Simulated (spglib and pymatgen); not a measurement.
Space group C2/m (No. 12); a = 19.969 Å, b = 19.063 Å, c = 6.358 Å, α = γ = 90.00°, β = 90.75°

```csv
atom,site,symmetry,x,y,z
Ta,4h,2,0.5000,0.1096,0.5000
Ta,8j,1,0.3331,0.3904,0.0208
Br,4i,m,0.1157,0.0000,0.1976
Br,8j,1,0.1119,0.1899,0.2162
Br,8j,1,0.0667,0.0983,0.7481
Br,8j,1,0.2780,0.3100,0.2569
Br,4i,m,0.2177,0.0000,0.7594
Br,8j,1,0.0999,0.4018,0.2760
Br,8j,1,0.2668,0.0979,0.2111
Br,8j,1,0.4449,0.1902,0.2600
Br,4i,m,0.4491,0.0000,0.2768
```

Question: Compute the powder pattern for Fe Kα radiation (λ = 1.93735 Å).

Answer: Simulated powder pattern, Fe Kα, λ = 1.93735 Å (kinematic, ideal powder, no thermal factors, no anomalous dispersion; the 30 strongest lines at most, above 1 %, up to 2θ = 90°):

```tsv
2θ (°)	I/Imax (%)	hkl
11.67	11	(020)
17.53	9.2	(001)
17.74	100	(310)
19.25	27	(-1 1 1)
19.38	41	(111)
20.69	27	(-2 0 1)
20.94	17	(201)
23.45	35	(040)
24.33	16	(330)
28.75	9.4	(401)
31.47	15	(-2 4 1)
31.64	9.8	(241)
35.48	15	(002)
38.15	18	(-6 0 1)
38.44	83	(-3 5 1)
38.57	34	(601)
38.65	47	(351)
49.50	18	(-6 0 2)
49.82	33	(-3 5 2)
50.17	24	(352)
50.19	23	(602)
55.47	11	(-6 4 2)
56.11	9.0	(642)
60.68	41	(950)
61.08	19	(0 10 0)
65.19	14	(-6 0 3)+(443)
65.97	16	(353)
74.61	8.4	(6 10 1)
75.10	9.5	(004)
82.89	9.1	(6 10 2)
```

The structure is the DFT-relaxed one (GGA, GGA+U or r2SCAN) of Materials Project entry mp-1203015. By spglib and pymatgen, symprec 0.01 Å.
